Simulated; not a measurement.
SiNi in P6₃/mmc

Space group P6₃/mmc (No. 194); a = b = 3.515 Å, c = 4.809 Å, α = β = 90.00°, γ = 120.00°

```
atom  site  symmetry       x       y       z
----  ----  --------  ------  ------  ------
Ni      2a      -3m.  0.0000  0.0000  0.0000
Si      2c      -6m2  0.3333  0.6667  0.2500
```

Do the factor-group analysis of the Γ-point phonons.

Point group 6/mmm, 4 atoms in the primitive cell, 12 modes. Γ = B1g + E2g + 2A2u + B2u + 2E1u + E2u. Acoustic: A2u + E1u. IR active: A2u + E1u. Raman active: E2g. Silent: B1g + B2u + E2u. (Labels as in phonopy's character tables, standard setting.)

The structure was relaxed: PBE, not spin-polarised, no dispersion term. These elements were put into this structure type; it need not be a real phase. (spglib and pymatgen; tolerance 0.01 Å.)
